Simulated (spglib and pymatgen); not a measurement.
Pr5Sn3: one structure

A powder of Pr5Sn3 is hexagonal.

Simulated powder pattern, Cu Kα, λ = 1.54184 Å (kinematic, ideal powder, no thermal factors, no anomalous dispersion; the 18 strongest lines at most, above 1 %, up to 2θ = 90°):

```csv
2θ (°),I/Imax (%)
25.68,19
27.97,18
29.09,31
31.88,100
32.10,84
33.09,45
42.18,11
46.77,20
49.34,29
50.74,12
51.57,8.7
52.20,14
52.77,12
60.31,7.7
63.21,16
63.72,13
75.13,8.2
88.96,9.7
```

### Question
Assign Miller indices and find the cell.

### Answer
Centring P, a = b = 9.3772 Å, c = 6.9384 Å, α = β = 90.00°, γ = 120.00°. Lines: 25.68° (0002), 27.97° (1 0 -1 2), 29.09° (2 1 -3 0), 31.88° (2 1 -3 1), 32.10° (1 1 -2 2), 33.09° (3 0 -3 0), 42.18° (3 1 -4 1), 46.77° (2 2 -4 2), 49.34° (2 1 -3 3), 50.74° (3 2 -5 1), 51.57° (4 1 -5 0), 52.20° (4 0 -4 2), 52.77° (0004), 60.31° (4 2 -6 0), 63.21° (5 0 -5 2), 63.72° (3 0 -3 4), 75.13° (2 1 -3 5), 88.96° (5 3 -8 2)+(7 0 -7 2). The structure behind the pattern has space group P6₃/mcm (No. 193); the lines alone need not fix it.

Coordinates from mp-1189687 of the Materials Project (computed, not measured). Worked out with spglib and pymatgen to 0.01 Å.
